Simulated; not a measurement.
Some atoms of an NVE trajectory of composition Si15P, cell Si60P4, brought to this temperature after a much hotter stage [in the run: it was liquid; mean temperature 2075 K (target 2090 K); density 2.44 g/cm³; mean pressure 0.6 GPa against a target of 0]; time step 2.0 fs, velocity Verlet. The numbers are results of PBE (plane waves, PAW), not measurements. On the run's last frame a denser k-mesh moved the forces by 0.095 eV/Å rms, the static pressure by 0.04 GPa and the free energy by 1 meV/atom, which is about how far such values are converged.

```json
[
 {"atom": "Si5", "mass (u)": "28.085", "x y z (Å)": "7.89946 9.17459 -1.17100", "v (Å/fs)": "-0.003217 -0.002552 -0.000026", "F (eV/Å)": "2.8798 0.8896 1.0770"},
 {"atom": "Si15", "mass (u)": "28.085", "x y z (Å)": "-2.48086 -1.04402 7.39423", "v (Å/fs)": "0.007160 -0.002804 -0.000195", "F (eV/Å)": "-0.1479 0.2008 -2.0362"},
 {"atom": "Si24", "mass (u)": "28.085", "x y z (Å)": "-10.33212 3.72581 17.34741", "v (Å/fs)": "-0.000026 0.002056 0.005954", "F (eV/Å)": "-1.2104 0.4386 -0.2926"},
 {"atom": "Si35", "mass (u)": "28.085", "x y z (Å)": "-0.77261 9.09621 5.50648", "v (Å/fs)": "-0.008729 0.006071 -0.005911", "F (eV/Å)": "0.3758 -0.4779 -0.2150"},
 {"atom": "Si54", "mass (u)": "28.085", "x y z (Å)": "2.71183 8.42116 -6.09415", "v (Å/fs)": "-0.000795 -0.010343 0.004483", "F (eV/Å)": "-1.2890 0.4432 1.7398"},
 {"atom": "Si57", "mass (u)": "28.085", "x y z (Å)": "5.71561 0.46748 -1.08198", "v (Å/fs)": "0.004906 -0.004405 0.015670", "F (eV/Å)": "-0.0224 0.1770 0.6427"}
]
```

Q: Give their positions one step later.

A: x' = x + vΔt + FΔt²/(2m), with 1 eV/(Å·u) = 0.0096485 Å/fs².
```csv
atom,x' y' z' (Å)
Si5,7.89501 9.17009 -1.17031
Si15,-2.46665 -1.04949 7.39244
Si24,-10.33300 3.73023 17.35912
Si35,-0.78981 9.10802 5.49451
Si54,2.70935 8.40078 -6.08399
Si57,5.72541 0.45879 -1.05020
```
